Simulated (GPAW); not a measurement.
# Molecules between Pd chains, relaxed: backbone and anchor

Which features of a molecule set its conductance between two Pd chains?

Set-up. GPAW 26.7.0 in a basis of numerical atomic orbitals with PAW setups; lead and junction are solved self-consistently in repeated cells 9 Å or more across, their Hamiltonian and overlap matrices go into Green's functions with semi-infinite leads (ASE), and T is the Landauer transmission at zero bias, at the junction cell's Fermi level, for one spin or as the mean of both where a run is spin-polarised. Basis dzp, PBE. The molecule and the nearest metal atoms were first relaxed with plane waves (unnamed code, PBE, force components under 0.03 eV/Å).

What came out:

| molecule | junction | T | conductance (G₀) | at (K) | thermopower (μV/K) |
| --- | --- | --- | --- | --- | --- |
| benzoquinonedithiol | flat | 0.323 | 0.399 | 300 | - |
| furan-2,5-dithiol | not flat | 0.0592 | 0.0572 | 300 | - |
| propane-1,3-diamine | flat | 0.0178 | 0.0183 | 300 | - |
| butadiene-1,4-dithiol | flat | 0.0156 | 0.0167 | 300 | - |
| hexatriene-1,6-dithiol | flat | 0.0108 | 0.0173 | 300 | - |

**Answer.** T at the Fermi level spans 0.323 (benzoquinonedithiol) to 0.0108 (hexatriene-1,6-dithiol). For hexatriene-1,6-dithiol the thermal average differs from T at the Fermi level by half or more: a resonance or a band edge of the lead lies within the thermal window.

**Limits.** Semilocal functionals put molecular levels too near the Fermi level, which raises T wherever those levels couple to the lead. An evenly spaced straight chain is an idealisation of an electrode: free chains dimerise or zigzag, and their density of states has sharper edges than a bulk metal's. Once the lead is aligned to the junction's end layer, its own Fermi level lies within 0.01 eV of the zero used here in the dzp runs. The order also hangs on where resonances happen to fall and on how π levels meet the chain's few channels, so it isn't intrinsic to the molecules. No run was spin-polarised, so magnetic states weren't tested. A dash stands where a band edge or a sharp feature lies too near the Fermi level for the energy step. Junctions whose dzp lead is shut at the Fermi level or whose end layer misses the lead by over 0.25 eV were left out, as were kinked alkane chains and, where atoms were relaxed, moves over 2 Å. Flat: chains and heavy atoms share one plane.

Wall times in the study that this comes from, which may hold more runs than are used here (GPAW, transmission, PBE, LCAO, k-mesh 1×1×2, basis dzp, transverse mesh 1×1), on shared hosts:

| formula | atoms | hardware | wall time |
| --- | --- | --- | --- |
| HPd8C3SO | 28 | 1 thread of Arm Neoverse N1 | 20 min |
| H2Pd16C4S2O | 25 | 1 thread of Arm Neoverse N1 | 22 min |
| H10Pd16C3N2 | 31 | 1 thread of Arm Neoverse N1 | 21 min |
| H2Pd8C2S | 26 | 1 thread of Arm Neoverse V1 | 12 min |
| H3Pd8C3S | 30 | 1 thread of Arm Neoverse N1 | 16 min |
